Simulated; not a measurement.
C₃H₈O, charge +1, doublet, geometry from GFN2-xTB (a state made from the parent by changing its charge; the spin is typed, not shown lowest); R2SCAN/def2-SVP.

Here is a job for the program.
Input for the program:
```yaml
crystal:
  periodic: [false, false, false]
  atoms:
    - {symbol: C, position_ang: [-1.11686068, 0.91448982, -0.18267305]}
    - {symbol: C, position_ang: [-0.00600462, -0.10553909, -0.23022074]}
    - {symbol: C, position_ang: [1.42178445, 0.38014405, 0.02525684]}
    - {symbol: O, position_ang: [-0.23004934, -1.29325109, 0.38519967]}
    - {symbol: H, position_ang: [-0.85733112, 1.80854267, -0.74313154]}
    - {symbol: H, position_ang: [-1.30269267, 1.20090080, 0.85824662]}
    - {symbol: H, position_ang: [-2.06150487, 0.52287621, -0.56590955]}
    - {symbol: H, position_ang: [0.10248991, -0.34324818, -1.33571515]}
    - {symbol: H, position_ang: [1.48797609, 0.65481127, 1.08373012]}
    - {symbol: H, position_ang: [2.15372029, -0.41439145, -0.12331973]}
    - {symbol: H, position_ang: [1.67146351, 1.23495232, -0.59517657]}
    - {symbol: H, position_ang: [-1.14724139, -1.45300350, 0.66550005]}
basis:
  gaussian:
    orbitals: def2-SVP
hamiltonian:
  xc: r2scan
total_charge: 1
magnetization: {spin_polarized: true, initial_magnetization: 1}
```

### Question
Predict the main parts of the log of this run.

### Answer

```
Functional definition: r2SCAN
1081 factors; their error is unknown
mean field evaluation 1: about -5258.7404 eV, gradient 5.3e1 eV
mean field evaluation 2: about -5251.1952 eV, gradient 6.7e1 eV
mean field evaluation 4: about -5271.7600 eV, gradient 6.4e0 eV
mean field evaluation 8: about -5271.9438 eV, gradient 1.9e-1 eV
mean field evaluation 16: about -5271.8966 eV, gradient 3.2e-4 eV
mean field -5271.89661716 eV, -193.7386272607 hartree, gradient 7.7e-5 eV, S^2 0.754246; 0 other end points of the search recorded, 0 dependent functions left out
reference -5271.89662714 eV, -193.7386276274 hartree; 17, 16 occupied and 79, 80 virtual orbitals, 1081 factors
Total energy: -5271.89662714 eV, -193.7386276274 hartree
```
